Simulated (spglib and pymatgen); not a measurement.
## SrCu2(BO3)2: one structure

Space group I4/mcm (No. 140); a = 9.1006 Å, b = 9.1006 Å, c = 6.8558 Å, α = 90.00°, β = 90.00°, γ = 90.00°

| atom | site | symmetry | x | y | z |
|---|---|---|---|---|---|
| Sr | 4a | 422 | 0.0000 | 0.0000 | 0.2500 |
| Cu | 8h | m.2m | 0.3829 | 0.1171 | 0.0000 |
| B | 8h | m.2m | 0.2017 | 0.2983 | 0.0000 |
| O | 16k | m.. | 0.1691 | 0.1491 | 0.0000 |
| O | 8h | m.2m | 0.0952 | 0.4048 | 0.0000 |

Q: List the spots of the zero-order Laue zone for the beam along [210].

A: one of each Friedel pair, out to 0.77 1/Å (kinematic intensities, thin crystal, no double diffraction; above 0.5 % of the strongest):

```csv
hkl,g (1/Å),d (Å),I (%)
1 -2 1,0.286,3.500,1.5
1 -2 -1,0.286,3.500,1.5
002,0.292,3.428,84
2 -4 0,0.491,2.035,4.6
1 -2 3,0.502,1.993,1.1
1 -2 -3,0.502,1.993,1.1
2 -4 2,0.571,1.750,5.2
2 -4 -2,0.571,1.750,5.2
004,0.583,1.714,100
3 -6 1,0.751,1.331,1.1
3 -6 -1,0.751,1.331,1.1
2 -4 4,0.763,1.311,1.9
2 -4 -4,0.763,1.311,1.9
1 -2 5,0.770,1.299,0.8
1 -2 -5,0.770,1.299,0.8
```

The structure is the DFT-relaxed one (GGA, GGA+U or r2SCAN) of Materials Project entry mp-558472. Worked out with spglib and pymatgen to 0.01 Å.
